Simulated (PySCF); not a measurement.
Gas-phase reaction: TiF4 + 4 H2O2 → Ti(OH)4 + 2 H2 + 4 FO

Method: PySCF energies (xtb for GFN2) plus ideal-gas RRHO corrections (1 bar). S°(298 K) at PBE0/def2-TZVP differs from the NASA 1993 table for H2O2 (-8 J/mol/K); whether the harmonic model or the table's entry is off was not settled. † marks an energy on the PBE0/def2-TZVP geometry and frequencies; other levels use their own. MP2 freezes the core. 6-31G* has spherical d functions here. Open shells (unrestricted): FO (multiplicity 2, electronic degeneracy 4); the rest are closed-shell singlets. GFN2 has no spin-polarisation term. Spin-orbit splitting is ignored; it lowers the true energy and changes the entropy of FO. B3LYP is the form with VWN-RPA correlation. No R ln 2 is added for the mirror-image form of H2O2. Ti(OH)4: computed as isolated molecules; such fragments, hydroxides, amides, oligomers or adducts are transient or little studied in the gas. MP2 isn't extrapolated to the basis-set limit; its ΔH°(298 K) is 1323.1 kJ in def2-SVP and 1371.9 kJ in def2-TZVPP. The harmonic model lacks anharmonicity and excited electronic states, which grow with temperature; levels with a mode under 35 cm⁻¹ are left out. Internal rotation in H2O2 is treated as a harmonic vibration of one conformer, which makes the entropy rough. Warning, point group unlike the PBE0 one: H2O2 (GFN2-xTB).

ΔH° and ΔS° at 298 K: B3LYP/6-31G* 1141 kJ, 275 J/K; B3LYP/def2-TZVP† 1179 kJ, 282 J/K; GFN2-xTB 2091 kJ, 294 J/K; HF/6-31G* 930 kJ, 295 J/K; M06-2X/def2-TZVP† 1237 kJ, 282 J/K; MP2/def2-SVP† 1323 kJ, 282 J/K.

**Question.** With the heat capacities included, give log10 K (1 bar) at 500, 1000, 1400, 2000, 2500 K from B3LYP/6-31G*, B3LYP/def2-TZVP†, GFN2-xTB, HF/6-31G*, M06-2X/def2-TZVP†, MP2/def2-SVP†.

**Answer.** 
```json
[
 {"T (K)": "500", "B3LYP/6-31G*": "-104.5", "B3LYP/def2-TZVP†": "-108.1", "GFN2-xTB": "-202.8", "HF/6-31G*": "-81.4", "M06-2X/def2-TZVP†": "-114.2", "MP2/def2-SVP†": "-123.1"},
 {"T (K)": "1000", "B3LYP/6-31G*": "-43.9", "B3LYP/def2-TZVP†": "-45.5", "GFN2-xTB": "-92.5", "HF/6-31G*": "-31.6", "M06-2X/def2-TZVP†": "-48.5", "MP2/def2-SVP†": "-53.0"},
 {"T (K)": "1400", "B3LYP/6-31G*": "-26.4", "B3LYP/def2-TZVP†": "-27.4", "GFN2-xTB": "-60.9", "HF/6-31G*": "-17.2", "M06-2X/def2-TZVP†": "-29.6", "MP2/def2-SVP†": "-32.8"},
 {"T (K)": "2000", "B3LYP/6-31G*": "-13.3", "B3LYP/def2-TZVP†": "-13.8", "GFN2-xTB": "-37.1", "HF/6-31G*": "-6.2", "M06-2X/def2-TZVP†": "-15.4", "MP2/def2-SVP†": "-17.6"},
 {"T (K)": "2500", "B3LYP/6-31G*": "-7.1", "B3LYP/def2-TZVP†": "-7.5", "GFN2-xTB": "-26.0", "HF/6-31G*": "-1.1", "M06-2X/def2-TZVP†": "-8.7", "MP2/def2-SVP†": "-10.5"}
]
```
